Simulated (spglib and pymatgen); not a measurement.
## Sr2FeBrO3 structure problem

An unreduced description of a crystal follows.

```
CELL_PARAMETERS angstrom
      3.81887     1.04193    -0.35396
      1.61066    -0.63508    15.50803
     -0.58957    -3.19675   -15.77100
ATOMIC_POSITIONS crystal
  Br 0.18508 0.34194 0.49723
  Br 0.68508 0.66034 0.99723
  Fe 0.68508 0.44314 0.99723
  Fe 0.18508 0.55914 0.49723
  O  0.68508 0.96454 0.49723
  O  0.68508 0.32054 0.99723
  O  0.68508 0.53774 0.49723
  O  0.18508 0.03774 0.99723
  O  0.18508 0.46454 0.99723
  O  0.18508 0.68174 0.49723
  Sr 0.68508 0.93334 0.99723
  Sr 0.18508 0.06894 0.49723
  Sr 0.68508 0.16234 0.99723
  Sr 0.18508 0.83994 0.49723
```

Q: Reduce this cell to its standard setting and name the space group.

A: Tetragonal, point group 4/mmm, Pearson symbol tP14; the primitive cell holds 14 atoms. Sites, in one of the equivalent choices of origin:

Space group P4/nmm, origin choice 1 (No. 129); a = 3.9743 Å, b = 3.9743 Å, c = 15.6044 Å, α = 90.00°, β = 90.00°, γ = 90.00°

| atom | site | symmetry | x | y | z |
|---|---|---|---|---|---|
| Sr | 2c | 4mm | 0.0000 | 0.5000 | 0.3178 |
| Sr | 2c | 4mm | 0.0000 | 0.5000 | 0.0888 |
| Fe | 2c | 4mm | 0.5000 | 0.0000 | 0.1920 |
| Br | 2c | 4mm | 0.5000 | 0.0000 | 0.4092 |
| O | 2c | 4mm | 0.5000 | 0.0000 | 0.0694 |
| O | 4f | 2mm. | 0.0000 | 0.0000 | 0.2134 |

Coordinates from mp-556507 of the Materials Project (computed, not measured). Worked out with spglib and pymatgen to 0.01 Å.
